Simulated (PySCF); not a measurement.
Isomers of C2H6N2O. Isolated molecules, 0 K electronic values unless said otherwise. One relaxed conformer stands for each flexible species; it need not be the lowest. Strings in code marks are SMILES.

The S1–T1 gap (TDA) from two functionals at the same geometries (r2SCAN-D4/def2-TZVP), both in PySCF: PBE-D3(BJ)/def2-TZVP and r2SCAN-D4/def2-TZVP. Excitations are Tamm–Dancoff values on a coarser integration grid. The basis has no diffuse functions, so Rydberg states are missing or too high.

| species | PBE-D3(BJ)/def2-TZVP (eV) |
|---|---|
| `C/N=C(/N)O` | 0.34 |
| `NCNC=O` | 0.39 |
| `OC/C(=N/[H])N` (N–C–C–O torsion -159°, C–C–O–H torsion 72°) | 0.78 |
| `N/C=N/CO` (C–N–C–O torsion 116°, N–C–O–H torsion 46°) | 0.96 |

Problem. What does r2SCAN-D4/def2-TZVP give for each?

Solution. 
- `C/N=C(/N)O`: 1.10
- `NCNC=O`: 0.51
- `OC/C(=N/[H])N` (N–C–C–O torsion -159°, C–C–O–H torsion 72°): 1.49
- `N/C=N/CO` (C–N–C–O torsion 116°, N–C–O–H torsion 46°): 1.47
Over these rows, drawn at random from the members with no instability flagged (it was tested for open shells, ions and some series alone), PBE minus r2SCAN-D4: mean -0.52 eV, from -0.76 eV to -0.12 eV.
